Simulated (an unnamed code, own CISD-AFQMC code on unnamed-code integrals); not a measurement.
HFSi, SMILES `F[SiH]` (lower singlet) (charge 0, multiplicity 1). This singlet lies 1.66 eV below the relaxed triplet at the level composite: frozen-core CCSD(T) with HF/cc-pV5Z and the correlation energy extrapolated as X^-3 from cc-pVQZ and cc-pV5Z, plus phaseless AFQMC minus CCSD(T) in cc-pVTZ // PBE0-D3(BJ)/def2-TZVP (unnamed code).

Cartesian coordinates (Å):
```xyz
3

F      1.2060    -0.2945     0.0000
Si    -0.0645     0.6981     0.0000
H     -1.1415    -0.4036     0.0000
```
Charge 0, spin multiplicity 1.

Frozen-core correlation energies in cc-pVDZ at a geometry from PBE0-D3(BJ)/def2-TZVP, on an HF energy of -388.94755 Ha (<S^2> = 0.00, restricted and unstable towards unrestricted orbitals). Wave-function levels are from the unnamed code, the walk from an own CISD-AFQMC code on the unnamed code integrals (time step 0.005/Ha, trial state from CCSD amplitudes, largest double 0.09).

| level | correlation energy (mHa) |
|---|---|
| MP2 | -269.4 |
| CCSD | -290.5 |
| CCSD(T) | -296.0 |
| CCSDTQ | -297.1 |

What correlation energy does phaseless AFQMC give, and where does it lie among these levels?

-296.7 ± 0.3 mHa (one standard error). AFQMC minus each level: MP2 -27.4 mHa, CCSD -6.3 mHa, CCSD(T) -0.8 mHa, CCSDTQ +0.3 mHa.
